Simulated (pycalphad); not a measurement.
Computed with pycalphad from the COST 507 light-alloy database (1999), at 1 atm. No gas phase is included, though pure Mg would boil below 1327 °C. The database dates from 1999; later assessments differ in places, in temperatures and in the compounds included. Diffusion is slow at the low end, where real alloys seldom reach equilibrium.

Question: How does the equilibrium phase assembly of Mg-35.7Cu (at.%) change on cooling from 1327 °C to 77 °C?

Answer: 
| T (°C) | phases above | phases below |
|---|---|---|
| 566.1 | LIQUID | CUMG2 + LIQUID |
| 552.3 | CUMG2 + LIQUID | CUMG2 + LAVES_C15 |
Changes were sought between steps of 25 K, so a narrower field can be missed.

Database names, with the compositions (at.%) that they take in these runs: CUMG2: Mg 67 Cu 33; LAVES_C15: Cu 64-67 Mg 33-36.
